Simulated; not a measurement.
Process, species as SMILES: [SiH2-]C1=CCC=C1 → [SiH3]c1cc[cH-]c1
Structures are relaxed separately at B3LYP-D3(BJ)/def2-TZVP, one conformer each, not searched for the lowest. Frequencies are from the program. Unstable Hartree-Fock reference: [SiH2-]C1=CCC=C1.

Quantity: isomerisation energy (0 K, with B3LYP-D3(BJ) harmonic zero-point energies), in kcal/mol. Correlated levels leave the core frozen unless marked. No spin-orbit coupling. No relativistic terms. Anions need diffuse functions: aug- sets have them; def2-D sets add few; the other sets have none. CBS(X,Y): correlation extrapolated as X^-3; Hartree-Fock from the larger set. The bracket is a focal-point correction in the basis named.

```csv
level,program,isomerisation energy (kcal/mol)
PBE-D4/def2-TZVPD,unnamed code + dftd4,-27.3
B3LYP/def2-TZVPD,unnamed code,-29.5
PBE0-D4/def2-TZVP,unnamed code + dftd4,-28.7
CAM-B3LYP-D3(BJ)/def2-TZVPD,unnamed code + dftd3,-30.3
B2GP-PLYP-D4/def2-TZVPD,unnamed code + dftd4,-32.0
B2GP-PLYP/def2-TZVPD,unnamed code,-32.1
RPA@PBE/cc-pV(T+d)Z,unnamed code,-26.7
MP2/aug-cc-pV(D+d)Z,unnamed code,-34.0
CCSD(T)/cc-pV(Q+d)Z,unnamed code,-28.0
"RI-MP2/CBS(aug-cc-pV(T+d)Z,aug-cc-pV(Q+d)Z)+[CCSD(T)-MP2]/aug-cc-pV(T+d)Z",unnamed code,-28.8
```
